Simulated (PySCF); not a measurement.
SMILES O(CC)[SiH2]O (C2H8O2Si) at its PBE0/def2-SVP optimised geometry (Å):

```
13

Si    -0.0705    -0.5485     0.0000
O     -0.4857     1.0598     0.0000
O     -0.6458    -1.3719     1.3198
C     -0.2113    -1.1679     2.6457
C     -0.6944    -2.3020     3.5191
H      1.4178    -0.5485     0.0000
H     -0.6576    -1.2643    -1.1648
H     -1.4178     1.2643    -0.1189
H     -0.5974    -0.2032     3.0250
H      0.8940    -1.1029     2.6838
H     -0.3764    -2.1533     4.5622
H     -1.7926    -2.3651     3.4950
H     -0.2910    -3.2621     3.1641
```

Level of theory: PBE0/def2-TZVP in PySCF.

Map of the electron localisation function on the plane z = 0.6 Å:

```
|00000000000000000000000000000|
|00000000000000000000000000000|
|00000000000000000000000000000|
|00000000000001100000000000000|
|00000000000122221000000000000|
|00000000001245442100000000000|
|00000011223466653100000000000|
|00000233445678764200000000000|
|00001345556788875200000000000|
|00001345667888874100000000000|
|00000234557888863000000000000|
|00000123456888752000123210000|
|00000001235777631013688741000|
|00000000123566421268999983000|
|00000000011221012699999996100|
|00000000011110002899999997100|
|00000000123310002899999998200|
|00000001346631002799999997200|
|00000012456774212589999996100|
|00000013456777642368999983000|
|00000013456777642125788751000|
|00000012456677641001345310000|
|00000012345666531000011000000|
|00000001244555421000000000000|
|00000001123443320000000000000|
|00000000012222110000000000000|
|00000000000111000000000000000|
|00000000000000000000000000000|
|00000000000000000000000000000|
```
Scale: ten equal steps from 0.000 (start of '0') to 0.999 (end of '9'), in the order '0123456789'; x runs from -3.50 to 3.50, y from -3.50 (bottom) to 3.50 (top).
